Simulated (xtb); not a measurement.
xtb input:

```bash
xtb mol.xyz --gfn 2 --ohess tight --chrg 1 --uhf 0
```
mol.xyz:
```
13

O      0.09340978     1.41735799    -0.15659528
C      0.02940840     0.10325861     0.35606253
H      0.88289597     1.87978979     0.09762674
H      0.00189165     0.14600817     1.49511685
C     -1.27428403    -0.46369892    -0.10390563
C      1.23170681    -0.71185384    -0.10547861
H     -1.33299740    -0.51580332    -1.16903428
H      1.22708468    -0.73717059    -1.19722241
H     -2.11650141     0.13836711     0.20441808
H      2.18059812    -0.23421653     0.23096490
H     -1.40030078    -1.50985149     0.31361543
H      1.21932526    -1.66259375     0.29835373
H     -0.78429257     1.98195184    -0.06983831
```

Problem. Predict the final energy.

Solution. -14.60817 Eh (GFN2-xTB).

It need not be the lowest isomer of its formula.
